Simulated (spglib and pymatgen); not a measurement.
# TbSi2RuRh in I-4m2

```cif
data_Rh2Ru2Si4Tb2
_chemical_formula_sum 'Tb2 Si4 Ru2 Rh2'
_space_group_name_H-M_alt 'I-4m2'
_space_group_IT_number 119
_space_group_name_Hall 'I -4 -2'
_cell_length_a 4.12709
_cell_length_b 4.12709
_cell_length_c 9.80366
_cell_angle_alpha 90.000
_cell_angle_beta 90.000
_cell_angle_gamma 90.000
loop_
_atom_site_label
_atom_site_type_symbol
_atom_site_symmetry_multiplicity
_atom_site_Wyckoff_symbol
_atom_site_fract_x
_atom_site_fract_y
_atom_site_fract_z
_atom_site_occupancy
Tb1 Tb 2 a 0.00000 0.00000 0.00000 1
Si1 Si 4 e 0.00000 0.00000 0.37306 1
Ru1 Ru 2 c 0.00000 0.50000 0.25000 1
Rh1 Rh 2 d 0.50000 0.00000 0.25000 1
```

### Question
Do the factor-group analysis of the Γ-point phonons.

### Answer
Point group -42m, 5 atoms in the primitive cell, 15 modes. Γ = A1 + 4B2 + 5E. Acoustic: B2 + E. IR active: 3B2 + 4E. Raman active: A1 + 3B2 + 4E. Silent: none. (Labels as in phonopy's character tables, standard setting.)

The structure is the DFT-relaxed one (GGA, GGA+U or r2SCAN) of Materials Project entry mp-1217478. By spglib and pymatgen, symprec 0.01 Å.
